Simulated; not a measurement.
H$_{4}$O$_{4}$Zr, singlet, at a GFN2-xTB geometry (such geometries of metal compounds can be far from the true shape) (all electrons, no relativity); HF/3-21G.

The input:
Input for the program:
```yaml
crystal:
  periodic: [false, false, false]
  atoms:
    - {symbol: Zr, position_ang: [-0.00000000, -0.00000000, 0.00000000]}
    - {symbol: O, position_ang: [1.49781484, -0.63284109, -0.96548541]}
    - {symbol: H, position_ang: [2.39183933, -0.49139862, -0.62499153]}
    - {symbol: O, position_ang: [0.63401573, 0.49374622, 1.71182298]}
    - {symbol: H, position_ang: [0.34326128, 1.32148020, 2.11868926]}
    - {symbol: O, position_ang: [-0.84944259, 1.52865003, -0.71956625]}
    - {symbol: H, position_ang: [-1.70113362, 1.44569663, -1.17008037]}
    - {symbol: O, position_ang: [-1.28238799, -1.38955517, -0.02677132]}
    - {symbol: H, position_ang: [-1.03396699, -2.27577821, -0.32361737]}
basis:
  gaussian:
    orbitals: 3-21G.json
hamiltonian:
  xc: hf
output: {forces: true}
```
The basis file holds 3-21G in the JSON format of the Basis Set Exchange.

What the program printed (banner, timings and long lists left out):

```
Functional definition: HF
865 factors; integrals over basis functions are off by at most 5.6e-4 eV
mean field evaluation 1: about -104009.4788 eV, gradient 6.6e1 eV
mean field evaluation 2: about -104009.6078 eV, gradient 6.7e1 eV
mean field evaluation 4: about -104017.1192 eV, gradient 2.4e0 eV
mean field evaluation 8: about -104017.1558 eV, gradient 1.5e-1 eV
mean field -104017.15595229 eV, -3822.5599758859 hartree, gradient 1.8e-5 eV, S^2 0.000000; 0 other end points of the search recorded, 0 dependent functions left out
the calculation of the forces begins
reference -104017.15595229 eV, -3822.5599758859 hartree; 38, 38 occupied and 45, 45 virtual orbitals, 865 factors
Total energy: -104017.15595229 eV, -3822.5599758859 hartree
Atom 0 at    -0.000000    -0.000000     0.000000 Å, force    -0.000000     0.000000    -0.000000 eV/Å
Atom 1 at     1.497815    -0.632841    -0.965485 Å, force     1.862729    -0.214901    -0.449192 eV/Å
Atom 2 at     2.391839    -0.491399    -0.624992 Å, force     0.341426    -0.371646    -0.621285 eV/Å
Atom 3 at     0.634016     0.493746     1.711823 Å, force     0.096465     1.022031     1.632135 eV/Å
Atom 4 at     0.343261     1.321480     2.118689 Å, force     0.437559    -0.120678     0.659292 eV/Å
Atom 5 at    -0.849443     1.528650    -0.719566 Å, force    -1.297030     0.996487    -1.021001 eV/Å
Atom 6 at    -1.701134     1.445697    -1.170080 Å, force    -0.042847     0.784170    -0.154689 eV/Å
Atom 7 at    -1.282388    -1.389555    -0.026771 Å, force    -0.662164    -1.803616    -0.161942 eV/Å
Atom 8 at    -1.033967    -2.275778    -0.323617 Å, force    -0.736138    -0.291846     0.116682 eV/Å
Dipole moment:     0.000000     0.000000    -0.000000 e Å
```
